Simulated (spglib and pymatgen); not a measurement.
```cif
data_Dy4Mo6O24
_chemical_formula_sum 'Dy4 Mo6 O24'
_space_group_name_H-M_alt 'P-421m'
_space_group_IT_number 113
_space_group_name_Hall 'P -4 2ab'
_cell_length_a 7.34527
_cell_length_b 7.34527
_cell_length_c 10.54366
_cell_angle_alpha 90.000
_cell_angle_beta 90.000
_cell_angle_gamma 90.000
loop_
_atom_site_label
_atom_site_type_symbol
_atom_site_symmetry_multiplicity
_atom_site_Wyckoff_symbol
_atom_site_fract_x
_atom_site_fract_y
_atom_site_fract_z
_atom_site_occupancy
Dy1 Dy 4 e 0.31383 0.18617 0.26122 1
Mo1 Mo 4 e 0.29322 0.20678 0.64463 1
Mo2 Mo 2 a 0.00000 0.00000 0.00000 1
O1 O 8 f 0.00484 0.22481 0.29542 1
O2 O 8 f 0.19097 0.04018 0.09675 1
O3 O 4 e 0.62617 0.12617 0.30961 1
O4 O 4 e 0.30575 0.19425 0.47901 1
```

**Question.** Do the factor-group analysis of the Γ-point phonons.

**Answer.** Point group -42m, 34 atoms in the primitive cell, 102 modes. Γ = 14A1 + 10A2 + 11B1 + 15B2 + 26E. Acoustic: B2 + E. IR active: 14B2 + 25E. Raman active: 14A1 + 11B1 + 14B2 + 25E. Silent: 10A2. (Labels as in phonopy's character tables, standard setting.)

Structure: Materials Project mp-1213120, relaxed with DFT. By spglib and pymatgen, symprec 0.01 Å.
